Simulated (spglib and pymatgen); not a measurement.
```cif
data_Ba2P4Zn4
_chemical_formula_sum 'Ba2 Zn4 P4'
_space_group_name_H-M_alt 'I4/mmm'
_space_group_IT_number 139
_space_group_name_Hall '-I 4 2'
_cell_length_a 4.01490
_cell_length_b 4.01490
_cell_length_c 13.30034
_cell_angle_alpha 90.000
_cell_angle_beta 90.000
_cell_angle_gamma 90.000
loop_
_atom_site_label
_atom_site_type_symbol
_atom_site_symmetry_multiplicity
_atom_site_Wyckoff_symbol
_atom_site_fract_x
_atom_site_fract_y
_atom_site_fract_z
_atom_site_occupancy
Ba1 Ba 2 a 0.00000 0.00000 0.00000 1
Zn1 Zn 4 d 0.00000 0.50000 0.25000 1
P1 P 4 e 0.00000 0.00000 0.35780 1
```

Q: Decompose the zone-centre vibrations into irreducible representations and say which are IR or Raman active.

A: Point group 4/mmm, 5 atoms in the primitive cell, 15 modes. Γ = A1g + B1g + 2Eg + 3A2u + 3Eu. Acoustic: A2u + Eu. IR active: 2A2u + 2Eu. Raman active: A1g + B1g + 2Eg. Silent: none. (Labels as in phonopy's character tables, standard setting.)

The structure is the DFT-relaxed one (GGA, GGA+U or r2SCAN) of Materials Project entry mp-7426. Analysis: spglib and pymatgen, 0.01 Å.
